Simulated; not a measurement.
Migration barriers of vacancies in oxides: PBE bands (plane waves to 420 eV, PAW, climbing-image NEB) beside the CHGNet universal potential on its own band (it has no charge state). Forward barriers of single hops from the lowest site run, static nuclei, no finite-size correction. The rows are a random draw from the bands that converged and passed our checks of state and shape. Saddle orders were checked for a part of the study's bands only and are not shown. Vacancies start on their lattice site; split forms were not set up. Charge states are imposed. Spin-orbit coupling is left out.

```
Defect                                                                        Route  Hop (Å), direction in the unit cell  End over start, densest mesh run (eV)                               Cell and PBE mesh  CHGNet k-points  PBE (eV)
-----------------------------------------------  ----------------------------------  -----------------------------------  -------------------------------------  ----------------------------------------------  ---------------  --------
Ga vacancy in alpha Ga2O3, charge -3             a nearby Ga jumps into the vacancy        2.43 along (0.00, 0.00, 0.18)                                   0.00                                    120 sites, Γ             none      1.27
O vacancy in polar orthorhombic HfO2, charge 0    a nearby O jumps into the vacancy        2.60 along (0.49, 0.07, 0.00)                                   0.00                                     96 sites, Γ             none      2.25
O vacancy in ferroelectric LiNbO3, charge +2      a nearby O jumps into the vacancy       2.81 along (-0.24, 0.38, 0.00)                                   0.00                                    120 sites, Γ             none      0.74
O vacancy in polar orthorhombic HfO2, charge +2   a nearby O jumps into the vacancy       2.60 along (0.11, -0.49, 0.08)                                   0.16                                     96 sites, Γ             none      0.80
O vacancy in TeO2 (P4_12_12), charge +2           a nearby O jumps into the vacancy       2.53 along (0.45, 0.17, -0.11)                                   0.00                                     48 sites, Γ             none      0.64
O vacancy in polar orthorhombic HfO2, charge +2   a nearby O jumps into the vacancy        2.58 along (0.20, 0.02, 0.46)                                   0.00                                     96 sites, Γ             none      0.50
Zn vacancy in wurtzite ZnO, charge -2            a nearby Zn jumps into the vacancy      3.16 along (-0.65, -0.33, 0.49)                                   0.00  72 sites, one k-point at (0.125, 0.250, 0.250)             none      0.88
Mg vacancy in rock-salt MgO, charge -2           a nearby Mg jumps into the vacancy      2.84 along (0.00, -0.47, -0.47)                                   0.00                                     64 sites, Γ             none      2.00
```

**Question.** What does CHGNet give for each row, and how does it differ from PBE over these rows?

**Answer.** In the order of the rows: 1.08, 0.63, 0.67, 0.71, 0.30, 0.47, 0.87, 1.85 eV. Against PBE it lies higher in 0 of 8 rows and lower in 5 (differences over 0.07 eV). The mean difference is -0.31 eV (median -0.12) and the mean size 0.31 eV; the largest, -1.62 eV, is in row 2.
